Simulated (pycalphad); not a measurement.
# Phase fractions of Zn-6.866Cu (wt.%)

Source of the numbers: pycalphad with the COST 507 light-alloy database (1999); pressure 1 atm. The database dates from 1999; later assessments differ in places, in temperatures and in the compounds included. Amounts are mole fractions of atoms. Diffusion is slow at the low end, where real alloys seldom reach equilibrium.

| T (K) | LIQUID | HCP_A3 | HCP_ZN |
|---|---|---|---|
| 820 | 1.000 | - | - |
| 800 | 0.910 | 0.090 | - |
| 780 | 0.810 | 0.190 | - |
| 760 | 0.725 | 0.275 | - |
| 740 | 0.651 | 0.349 | - |
| 720 | 0.585 | 0.415 | - |
| 700 | 0.523 | 0.477 | - |
| 680 | - | 0.483 | 0.517 |
| 660 | - | 0.484 | 0.516 |
| 640 | - | 0.484 | 0.516 |
| 620 | - | 0.483 | 0.517 |
| 600 | - | 0.483 | 0.517 |
| 580 | - | 0.482 | 0.518 |
| 560 | - | 0.482 | 0.518 |
| 540 | - | 0.481 | 0.519 |
| 520 | - | 0.480 | 0.520 |
| 500 | - | 0.478 | 0.522 |
| 480 | - | 0.477 | 0.523 |
| 460 | - | 0.475 | 0.525 |
| 440 | - | 0.473 | 0.527 |
| 420 | - | 0.471 | 0.529 |
| 400 | - | 0.468 | 0.532 |
| 380 | - | 0.466 | 0.534 |
| 360 | - | 0.463 | 0.537 |
| 340 | - | 0.460 | 0.540 |
| 320 | - | 0.456 | 0.544 |
| 300 | - | 0.453 | 0.547 |

HCP_A3 is hcp; HCP_ZN is hcp (Zn). In Cu-Zn the hcp model also describes the ε phase near CuZn₄.
